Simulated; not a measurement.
## How many bands does the GW gap of BaNaCeBiO6 (F-43m) need?

Wanted: a G0W0 gap for BaNaCeBiO6 (F-43m) that is converged in bands and cutoff, or an estimate of the limit.

Calculated with an electronic-structure code; G0W0 on PBE, plane waves, PAW; PAW set soft_1.

Report form: the programs' logs are mostly left out.

In doubt: one-shot GW on d or f shells is unsure (steps 2, 3, 4, 5, 6, 7), so the values of those runs are not to be relied on.

### Step 1. The structure

The structure is cubic, space group F-43m (No. 216). The conventional cell has a = 8.692 Å, b = 8.692 Å, c = 8.692 Å, α = 90.00°, β = 90.00°, γ = 90.00°. Na has 12 O at 3.07 Å nearest. Nearest to Ba lie 12 O at 3.07 Å. Nearest to Ce lie 6 O at 2.21 Å. Nearest to Bi lie 6 O at 2.13 Å. O has 1 Bi at 2.13 Å and 1 Ce at 2.21 Å and 2 Na at 3.07 Å and 2 Ba at 3.07 Å nearest. Farther neighbours and most contacts between anions are not listed.

The cell and positions are those that the Materials Project relaxed with its own functionals (PBE, PBE+U or r2SCAN), kept fixed. Spin-orbit coupling is left out unless a step names it.

### Step 2. 147 empty bands, screening to 54 eV

Now the one-shot GW correction: screening in the RPA, then the self-energy of the levels asked for. This step takes PAW set soft_1 files.

The input, input.yaml:

```yaml
crystal:
  lattice:
    - [0.0, 4.34605059, 4.34605059]
    - [4.34605059, 0.0, 4.34605059]
    - [4.34605059, 4.34605059, 0.0]
  atoms:
    - { symbol: Na, position: [0.25, 0.25, 0.25] }
    - { symbol: Ba, position: [0.75, 0.75, 0.75] }
    - { symbol: Ce, position: [0.5, 0.5, 0.5] }
    - { symbol: Bi, position: [0.0, 0.0, 0.0] }
    - { symbol: O, position: [0.75481785, 0.24518215, 0.24518215] }
    - { symbol: O, position: [0.24518215, 0.75481785, 0.75481785] }
    - { symbol: O, position: [0.75481785, 0.75481785, 0.24518215] }
    - { symbol: O, position: [0.24518215, 0.24518215, 0.75481785] }
    - { symbol: O, position: [0.24518215, 0.75481785, 0.24518215] }
    - { symbol: O, position: [0.75481785, 0.24518215, 0.75481785] }
kpoints:
  mp_grid: { grid: [4, 4, 4] }
hamiltonian:
  xc: pbe
  pseudopotentials: { kind: paw, paw: { folder: soft_1 } }
scf:
  occupations: { method: fixed }
gw:
  n_empty_bands: 147
  ecut_chi: 54
  qp_bands: [v3, c3]
  qp_kpoints: band_edges
  screening: { model: contour_deformation }
```

On the command line:

```console
$ dft run input.yaml --threads 2 --pin off --max-ram 92160MiB --backend cuda --events-out ev --progress --plain --runs-dir out --devices 1 --max-vram 13GiB
```

Elapsed: 10 s, on 1 × NVIDIA H100 80GB HBM3 (shared by 6 runs) with 2 threads of AMD EPYC 7R13 (Zen 3), shared host; peak memory 1.3 GiB; 14 s of CPU time.

Numbers from this step:

```
bands summed                                 : 188
RPA ε∞ on this mesh (eigenvalues)            : 5.472, 5.472, 5.472
plane waves in the screening matrix          : 169
q-points in the mesh                         : 64
G0W0 gap on the mesh                         : 3.054 eV
k of the valence top                         : 0, 0, 0
k of the conduction bottom                   : 0, -0.5, -0.5
starting gap on the mesh                     : 1.684 eV
Z at the valence top                         : 0.6961
Z at the conduction bottom                   : 0.7595
least direct G0W0 gap on the computed points : 3.082 eV
```

The gap on the mesh goes from 1.68 eV to 3.05 eV, a correction of +1.37 eV. Between the two edge states, bare exchange in place of the xc potential would open the gap by 8.88 eV, and correlation takes back 7.51 eV.

### Step 3. 418 empty bands, screening to 108 eV

Another rung: the empty bands reach about as high as the screening cutoff, so the two stay in balance.

Edit input.yaml of step 2 so:

```diff
@@ -24,4 +24,4 @@
 gw:
-  n_empty_bands: 147
-  ecut_chi: 54
+  n_empty_bands: 418
+  ecut_chi: 108
   qp_bands: [v3, c3]
```

Elapsed: 16 s, on 1 × NVIDIA H100 80GB HBM3 (shared by 6 runs) with 2 threads; peak memory 1.7 GiB; 21 s of CPU time.

This step gave:

```yaml
bands_summed: 459
rpa_eps_infinity_on_this_mesh_eigenvalues: 5.425, 5.425, 5.425
plane_waves_in_the_screening_matrix: 411
q_points_in_the_mesh: 64
g0w0_gap_on_the_mesh: 2.899 eV
k_of_the_valence_top: 0, 0, 0
k_of_the_conduction_bottom: 0, -0.5, -0.5
starting_gap_on_the_mesh: 1.684 eV
z_at_the_valence_top: 0.6903
z_at_the_conduction_bottom: 0.7506
least_direct_g0w0_gap_on_the_computed_points: 2.925 eV
```

Against the run with 4×4×4 mesh, 147 empty bands, screening to 54 eV, PAW set soft_1 files, the gap moves by −0.15 eV.

### Step 4. 900 empty bands, screening to 180 eV

Edit input.yaml of step 3 so:

```diff
@@ -24,4 +24,4 @@
 gw:
-  n_empty_bands: 418
-  ecut_chi: 108
+  n_empty_bands: 900
+  ecut_chi: 180.0
   qp_bands: [v3, c3]
```

The job ended after 44 s (1 × NVIDIA H100 80GB HBM3 (shared by 6 runs) with 2 threads; peak memory 2.8 GiB).

This step gave:

* bands summed: 941
* RPA ε∞ on this mesh (eigenvalues): 5.388, 5.388, 5.388
* plane waves in the screening matrix: 893
* G0W0 gap on the mesh: 2.820 eV
* k of the valence top: 0, 0, 0
* k of the conduction bottom: 0, -0.5, -0.5
* starting gap on the mesh: 1.684 eV
* least direct G0W0 gap on the computed points: 2.845 eV

Against the run with 4×4×4 mesh, 418 empty bands, screening to 108 eV, PAW set soft_1 files, the gap moves by −0.08 eV.

### Step 5. Changing the k mesh: 2×2×2 mesh, 418 empty bands, screening to 108 eV, PAW set soft_1 files

Only the mesh changes. It samples the long-range screening, which converges on its own terms. Bands and cutoff differ from the step before, so it is read against an earlier run that matches them.

Edit input.yaml of step 4 so:

```diff
@@ -17,3 +17,3 @@
 kpoints:
-  mp_grid: { grid: [4, 4, 4] }
+  mp_grid: { grid: [2, 2, 2] }
 hamiltonian:
@@ -24,4 +24,4 @@
 gw:
-  n_empty_bands: 900
-  ecut_chi: 180.0
+  n_empty_bands: 418
+  ecut_chi: 108
   qp_bands: [v3, c3]
```

It took 6.4 s on 1 × NVIDIA H100 80GB HBM3 (shared by 6 runs) with 2 threads; peak memory 1.3 GiB.

This step gave:

* bands summed: 459
* RPA ε∞ on this mesh (eigenvalues): 5.940, 5.940, 5.940
* plane waves in the screening matrix: 411
* G0W0 gap on the mesh: 2.906 eV
* k of the valence top: 0, 0, 0
* k of the conduction bottom: 0, -0.5, -0.5
* starting gap on the mesh: 1.673 eV
* least direct G0W0 gap on the computed points: 2.930 eV

Against the run with 4×4×4 mesh, 418 empty bands, screening to 108 eV, PAW set soft_1 files, the gap moves by +0.007 eV.

### Step 6. Changing the frequency model: 4×4×4 mesh, 900 empty bands, screening to 180 eV, plasmon pole, PAW set soft_1 files

A plasmon pole stands in for the full frequency dependence of the screening; this run shows what that costs in accuracy. Bands and cutoff differ from the step before, so it is read against an earlier run that matches them.

Edit input.yaml of step 5 so:

```diff
@@ -17,3 +17,3 @@
 kpoints:
-  mp_grid: { grid: [2, 2, 2] }
+  mp_grid: { grid: [4, 4, 4] }
 hamiltonian:
@@ -24,6 +24,6 @@
 gw:
-  n_empty_bands: 418
-  ecut_chi: 108
+  n_empty_bands: 900
+  ecut_chi: 180.0
   qp_bands: [v3, c3]
   qp_kpoints: band_edges
-  screening: { model: contour_deformation }
+  screening: { model: godby_needs }
```

Elapsed: 1.7 min, on 1 × NVIDIA H100 80GB HBM3 (shared by 6 runs) with 2 threads; peak memory 6.5 GiB; 2.8 min of CPU time.

Numbers from this step:

```yaml
bands_summed: 941
plasmon_pole_fit_frequency: 26.24 eV
rpa_eps_infinity_on_this_mesh_eigenvalues: 5.388, 5.388, 5.388
plane_waves_in_the_screening_matrix: 893
g0w0_gap_on_the_mesh: 2.933 eV
k_of_the_valence_top: 0, 0, 0
k_of_the_conduction_bottom: 0, -0.5, -0.5
starting_gap_on_the_mesh: 1.684 eV
least_direct_g0w0_gap_on_the_computed_points: 2.961 eV
```

Against the run with 4×4×4 mesh, 900 empty bands, screening to 180 eV, PAW set soft_1 files, the gap moves by +0.11 eV.

### Step 7. Changing the files and raising the bands: 4×4×4 mesh, 1334 empty bands, screening to 234 eV, hard PAW files

Other atomic data (hard PAW) test the pseudisation: the cutoff goes from 420 to 930 eV and the valence electrons from 82 to 90, which opens shells that were frozen. Bands and screening cutoff change too, so the step is no clean test of the files.

This step: G0W0 on PBE, plane waves, PAW.

Edit input.yaml of step 6 so:

```diff
@@ -20,3 +20,3 @@
   xc: pbe
-  pseudopotentials: { kind: paw, paw: { folder: soft_1 } }
+  pseudopotentials: { kind: paw, source: dft }
 scf:
@@ -24,6 +24,6 @@
 gw:
-  n_empty_bands: 900
-  ecut_chi: 180.0
+  n_empty_bands: 1334
+  ecut_chi: 234.0
   qp_bands: [v3, c3]
   qp_kpoints: band_edges
-  screening: { model: godby_needs }
+  screening: { model: contour_deformation }
```

Wall time 2.2 min (1 × NVIDIA H100 80GB HBM3 (shared by 6 runs) with 2 threads); peak memory 6.3 GiB; 3.3 min of CPU time.

This step gave:

* bands summed: 1379
* RPA ε∞ on this mesh (eigenvalues): 5.363, 5.363, 5.363
* plane waves in the screening matrix: 1363
* G0W0 gap on the mesh: 2.891 eV
* k of the valence top: 0, 0, 0
* k of the conduction bottom: 0, -0.5, -0.5
* starting gap on the mesh: 1.685 eV
* least direct G0W0 gap on the computed points: 2.915 eV

Against the run with 4×4×4 mesh, 900 empty bands, screening to 180 eV, PAW set soft_1 files, the gap moves by +0.07 eV.

### Step 8. Convergence and cost

Times are wall times on 1 × NVIDIA H100 80GB HBM3 (shared by 6 runs) with 2 threads of AMD EPYC 7R13 (Zen 3), shared host, good to a factor of about two.

```tsv
mesh	files	frequency	bands summed	cutoff (eV)	start (eV)	G0W0 (eV)	time	host memory (GiB)
4×4×4	PAW set soft_1	contour deformation	188	54	1.684	3.054	10 s	1.3
4×4×4	PAW set soft_1	contour deformation	459	108	1.684	2.899	16 s	1.7
4×4×4	PAW set soft_1	contour deformation	941	180	1.684	2.820	44 s	2.8
2×2×2	PAW set soft_1	contour deformation	459	108	1.673	2.906	6.4 s	1.3
4×4×4	PAW set soft_1	plasmon pole	941	180	1.684	2.933	1.7 min	6.5
4×4×4	hard PAW	contour deformation	1379	234	1.685	2.891	2.2 min	6.3
```

The parts of the quasiparticle energy at the two band edges (eV; QP = start + Σx + Σc − Vxc):

```tsv
run	edge	start	Σx	Σc	Vxc	Z	QP
188 bands	valence top	7.11	-25.80	5.29	-20.45	0.70	7.04
188 bands	conduction bottom	8.79	-17.77	-2.23	-21.29	0.76	10.09
459 bands	valence top	7.11	-25.80	5.06	-20.45	0.69	6.82
459 bands	conduction bottom	8.79	-17.77	-2.60	-21.29	0.75	9.71
941 bands	valence top	7.11	-25.80	4.85	-20.45	0.69	6.60
941 bands	conduction bottom	8.79	-17.77	-2.90	-21.29	0.75	9.42
```

### Step 9. Summary of results

| Quantity | Value |
| --- | --- |
| 188 bands, 54 eV | 3.054 eV |
| 459 bands, 108 eV | 2.899 eV |
| 941 bands, 180 eV | 2.820 eV |
| estimated limit in bands and cutoff | 2.74 eV |
| mesh and start | 4×4×4, PBE |

A line in one over the bands through the two highest rungs gives 2.74 eV, −0.08 eV from the top rung; the pair below gives 2.79 eV, so the estimate is still falling. The rungs stand 0.31 eV (188 bands), 0.16 eV (459 bands) and 0.08 eV (941 bands) from it. From 188 to 941 bands the gap moves by −0.23 eV while the time grows 4.3-fold. Σc changes by −0.44 eV at the valence top and −0.67 eV at the conduction bottom, so the levels themselves move more than the gap between them. On the 2×2×2 mesh in place of 4×4×4 the gap differs by +0.01 eV, of which −0.01 eV is already in the start. The plasmon-pole model gives +0.11 eV against contour deformation, 10 % of the correction, and saved no time in this program. With hard PAW files and 1379 bands the gap is 2.89 eV; the line for the PAW set soft_1 files gives 2.80 eV at that count, a difference of +0.10 eV that holds the line's own error too. The cheapest rung within 0.1 eV of this estimate is that with 941 bands (44 s). Empty 4f levels lie among the conduction bands. Their place in the start is unsure; it enters the screening, and the edge itself where they lie low. The runs have no spin polarisation. For a closed low-spin shell that is the natural state; where a d or f shell is open it is a constraint, and the gap is then not the crystal's own. The compound holds f electrons or empty f levels, where one-shot G0W0 is unsure. The many-body steps are scalar-relativistic: spin-orbit coupling is not in them.

[Paths, hosts, dates, memory and timing lines, banners, echoed tables and standing remarks are left out of the program output.]

[Logs are printed without paths, hosts, clocks, repeated set-up lines and the standing remarks that a program may print on its own settings, such as how far it seeks lower states.]

[Runs of the session that timed out or met a known fault of the program may be left out.]

[Cells called generated may have been cut or substituted from an entry of the Crystallography Open Database or the Materials Project.]

[Hosts, paths, dates, database ids (printed as entryN), source tags and the programs' standing remarks are cut or masked in the printed files.]
